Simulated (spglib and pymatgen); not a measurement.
# MnBiS₂Br: a form to analyse

```
CELL_PARAMETERS angstrom
      6.38423    -1.97173     0.00000
      6.38423     1.97173     0.00000
     -0.24856     0.00000     9.52515
ATOMIC_POSITIONS crystal
  Mn 0.50000 0.50000 0.00000
  Mn 0.50000 0.50000 0.50000
  Bi 0.21453 0.21453 0.80315
  Bi 0.78547 0.78547 0.19685
  S  0.13604 0.13604 0.05352
  S  0.86396 0.86396 0.94648
  S  0.57132 0.57132 0.75466
  S  0.42868 0.42868 0.24534
  Br 0.13426 0.13426 0.43396
  Br 0.86574 0.86574 0.56604
```

Problem. Compute the reciprocal basis b1, b2, b3 (a_i·b_j = 2π δ_ij).

Solution. rows in 1/Å:
```
 0.4921  -1.5933   0.0128
 0.4921   1.5933   0.0128
 0.0000   0.0000   0.6596
```

Zone volume 1.034 Å⁻³.

Problem. Reduce the Γ-centred 9×9×4 Monkhorst–Pack mesh by symmetry and time reversal: how many points are left?

Solution. 95 of 324.

Coordinates from mp-557805 of the Materials Project (computed, not measured). (spglib and pymatgen; tolerance 0.01 Å.)
